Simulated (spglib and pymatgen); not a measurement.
Simulated powder pattern, Co Kα, λ = 1.79026 Å (kinematic, ideal powder, no thermal factors, no anomalous dispersion; the 14 strongest lines at most, above 1 %, up to 2θ = 90°):

| 2θ (°) | I/Imax (%) |
|---|---|
| 22.32 | 11 |
| 33.21 | 100 |
| 34.96 | 87 |
| 38.00 | 23 |
| 39.56 | 21 |
| 41.11 | 17 |
| 56.02 | 27 |
| 56.05 | 16 |
| 57.22 | 27 |
| 60.65 | 12 |
| 65.63 | 13 |
| 66.70 | 27 |
| 68.87 | 12 |
| 71.99 | 12 |

Task: Pick the candidate that matches the pattern.
A) Dy2SO2, P-3m1 (No. 164), a = b = 3.7849 Å, c = 6.5834 Å, α = β = 90.00°, γ = 120.00°
B) LaNbO4, I4₁/a, origin choice 1 (No. 88), a = b = 5.4203 Å, c = 11.6058 Å, α = β = γ = 90.00°
C) LaNbO4, C2/c (No. 15), a = 7.3806 Å, b = 11.5487 Å, c = 5.2385 Å, α = γ = 90.00°, β = 131.06°
D) DyNbO4, C2/c (No. 15), a = 7.0959 Å, b = 10.9971 Å, c = 5.1117 Å, α = γ = 90.00°, β = 131.80°

Result: D, DyNbO4, C2/c (No. 15), a = 7.0959 Å, b = 10.9971 Å, c = 5.1117 Å, α = γ = 90.00°, β = 131.80°

Other candidates: LaNbO4, DFT-relaxed, Materials Project mp-542724; Dy2SO2, DFT-relaxed, Materials Project mp-12669; LaNbO4, DFT-relaxed, Materials Project mp-5295.

Structure: Materials Project mp-556639, relaxed with DFT. Analysis: spglib and pymatgen, 0.01 Å.
